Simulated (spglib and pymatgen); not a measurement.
Space group P4/mmm (No. 123); a = 3.972 Å, b = 3.972 Å, c = 7.229 Å, α = 90.00°, β = 90.00°, γ = 90.00°

| atom | site | symmetry | x | y | z |
|---|---|---|---|---|---|
| Tl | 1c | 4/mmm | 0.5000 | 0.5000 | 0.0000 |
| Si | 1b | 4/mmm | 0.0000 | 0.0000 | 0.5000 |
| Pt | 4i | 2mm. | 0.0000 | 0.5000 | 0.3017 |
| Pt | 1a | 4/mmm | 0.0000 | 0.0000 | 0.0000 |

**Question.** How many optical modes are there at Γ, of which symmetry, and which show in IR and Raman spectra?

**Answer.** Point group 4/mmm, 7 atoms in the primitive cell, 21 modes. Γ = A1g + B1g + 2Eg + 4A2u + B2u + 5Eu. Acoustic: A2u + Eu. IR active: 3A2u + 4Eu. Raman active: A1g + B1g + 2Eg. Silent: B2u. (Labels as in phonopy's character tables, standard setting.)

**Question.** State what symmetry allows for the dielectric, piezoelectric and elastic tensors.

**Answer.** 
```
Quantity                                                                                Value
------------------------  -------------------------------------------------------------------
Point group                                                                             4/mmm
Centre of inversion                                                                       yes
Chiral (Sohncke) group                                                                     no
Spontaneous polarisation                                                            forbidden
Dielectric tensor                                       2 independent; non-zero ε11, ε22, ε33
Piezoelectric tensor                                                                 all zero
Elastic tensor            6 independent; non-zero C11, C12, C13, C22, C23, C33, C44, C55, C66
```

(Cartesian frame: a along x, b in the xy plane; Voigt indices.)

Coordinates from mp-1025329 of the Materials Project (computed, not measured). (spglib and pymatgen; tolerance 0.01 Å.)
